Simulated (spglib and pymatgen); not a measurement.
Simulated powder pattern, Cu Kα, λ = 1.54184 Å (kinematic, ideal powder, no thermal factors, no anomalous dispersion; the 14 strongest lines at most, above 1 %, up to 2θ = 90°):

```
2θ (°)  I/Imax (%)
------  ----------
12.18           10
14.07          9.4
19.96           10
24.50          100
28.37           99
40.55           75
47.95           47
50.23           27
58.69           12
64.56           19
66.45           34
73.77           25
79.08           15
87.74          8.3
```

Problem. Pick the candidate that matches the pattern.
A. Cs2NaPrBr6, Fm-3m (No. 225), a = b = c = 11.7082 Å, α = β = γ = 90.00°
B. Cs2NaPrI6, Fm-3m (No. 225), a = b = c = 12.5850 Å, α = β = γ = 90.00°
C. Cs2NaYI6, Fm-3m (No. 225), a = b = c = 12.3966 Å, α = β = γ = 90.00°
D. Cs2NaPrF6, Fm-3m (No. 225), a = b = c = 9.3895 Å, α = β = γ = 90.00°

Solution. B, Cs2NaPrI6, Fm-3m (No. 225), a = b = c = 12.5850 Å, α = β = γ = 90.00°

Other candidates: Cs2NaPrBr6, DFT-relaxed, Materials Project mp-1112146; Cs2NaYI6, DFT-relaxed, Materials Project mp-1112137; Cs2NaPrF6, DFT-relaxed, Materials Project mp-1110980.

Coordinates from mp-1112144 of the Materials Project (computed, not measured). Worked out with spglib and pymatgen to 0.01 Å.
